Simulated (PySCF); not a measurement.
Gas-phase reaction: BCl2OH ⇌ BHCl2 + O

Computed with PySCF and rigid-rotor harmonic-oscillator thermochemistry at 1 bar. † marks an energy on the PBE0/def2-TZVP geometry and frequencies; other levels use their own. Open shells (unrestricted): O (multiplicity 3, electronic degeneracy 9); the rest are closed-shell singlets. Spin-orbit splitting is ignored; it lowers the true energy and changes the entropy of O. B3LYP is the form with VWN-RPA correlation. BCl2OH: computed as isolated molecules; such fragments, hydroxides, amides, oligomers or adducts are transient or little studied in the gas. The harmonic model lacks anharmonicity and excited electronic states, which grow with temperature; levels with a mode under 35 cm⁻¹ are left out. Internal rotation in BCl2OH is treated as a harmonic vibration of one conformer, which makes the entropy rough.

| level | ΔE electronic, kJ | ΔH°(298 K), kJ | ΔS°(298 K), J/K | ΔG°(2000 K), kJ |
|---|---|---|---|---|
| B3LYP/def2-TZVP† | 603 | 589 | 134 | 318 |
| BLYP/def2-TZVP† | 612 | 599 | 134 | 328 |
| HF/def2-TZVP† | 396 | 382 | 134 | 111 |
| PBE/def2-SVP | 656 | 643 | 133 | 374 |
| PBE0/def2-QZVP† | 616 | 602 | 134 | 331 |
| PBE0/def2-SVP† | 624 | 610 | 134 | 340 |
| PBE0/def2-TZVP | 611 | 598 | 134 | 327 |
ΔH° is lowest at HF/def2-TZVP† and highest at PBE/def2-SVP. No reference value is set beside these.
